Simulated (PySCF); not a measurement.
Computed with PySCF with PBE-D3(BJ)/def2-TZVP. All species are isolated molecules in the gas phase. Excitations are Tamm–Dancoff values on a coarser integration grid. The basis has no diffuse functions, so Rydberg states are missing or too high.

Reference species (SMILES): `F[Si](S)(F)F` (neutral, multiplicity 1).

```
Property              Result
-------------------  -------
T1 excitation (TDA)  5.70 eV
S1–T1 gap (TDA)      0.56 eV
HOMO–LUMO gap        6.06 eV
dipole moment         1.59 D
```

Changed species: `F[Si](F)(Cl)F` (X = chloro; the reference has X = mercapto).

### Question
What does the change do to the T1 excitation (TDA), S1–T1 gap (TDA), HOMO–LUMO gap and dipole moment?

### Answer
the T1 excitation (TDA) rises by 2.02 eV, to 7.72 eV; the S1–T1 gap (TDA) drops by 0.08 eV, to 0.48 eV; the HOMO–LUMO gap rises by 1.93 eV, to 7.99 eV; the dipole moment drops by 0.94 D, to 0.65 D.
